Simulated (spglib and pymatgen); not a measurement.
Simulated powder pattern, Fe Kα, λ = 1.93735 Å (kinematic, ideal powder, no thermal factors, no anomalous dispersion; the 14 strongest lines at most, above 1 %, up to 2θ = 90°):

```json
[
 {"2θ (°)": "33.35", "I/Imax (%)": "100"},
 {"2θ (°)": "33.40", "I/Imax (%)": "36"},
 {"2θ (°)": "42.63", "I/Imax (%)": "21"},
 {"2θ (°)": "45.31", "I/Imax (%)": "51"},
 {"2θ (°)": "45.35", "I/Imax (%)": "12"},
 {"2θ (°)": "47.80", "I/Imax (%)": "20"},
 {"2θ (°)": "47.95", "I/Imax (%)": "9.6"},
 {"2θ (°)": "50.42", "I/Imax (%)": "31"},
 {"2θ (°)": "61.86", "I/Imax (%)": "10"},
 {"2θ (°)": "63.96", "I/Imax (%)": "30"},
 {"2θ (°)": "65.95", "I/Imax (%)": "24"},
 {"2θ (°)": "68.01", "I/Imax (%)": "17"},
 {"2θ (°)": "79.70", "I/Imax (%)": "10"},
 {"2θ (°)": "87.58", "I/Imax (%)": "14"}
]
```

Task: Which structure gives this pattern?
A. TiGaNi, P-62m (No. 189), a = b = 6.7612 Å, c = 3.0954 Å, α = β = 90.00°, γ = 120.00°
B. Ti4CoBi2, I4/mcm (No. 140), a = b = 10.5605 Å, c = 4.8533 Å, α = β = γ = 90.00°
C. Ti4NiBi2, I4/mcm (No. 140), a = b = 10.6604 Å, c = 4.7820 Å, α = β = γ = 90.00°
D. TiNiO3, R-3, hexagonal axes (No. 148), a = b = 5.0286 Å, c = 13.7259 Å, α = β = 90.00°, γ = 120.00°

Result: C, Ti4NiBi2, I4/mcm (No. 140), a = b = 10.6604 Å, c = 4.7820 Å, α = β = γ = 90.00°

Other candidates: TiGaNi, DFT-relaxed, Materials Project mp-30656; Ti4CoBi2, DFT-relaxed, Materials Project mp-567883; TiNiO3, DFT-relaxed, Materials Project mp-18732.

Coordinates from mp-571457 of the Materials Project (computed, not measured). Analysis: spglib and pymatgen, 0.01 Å.
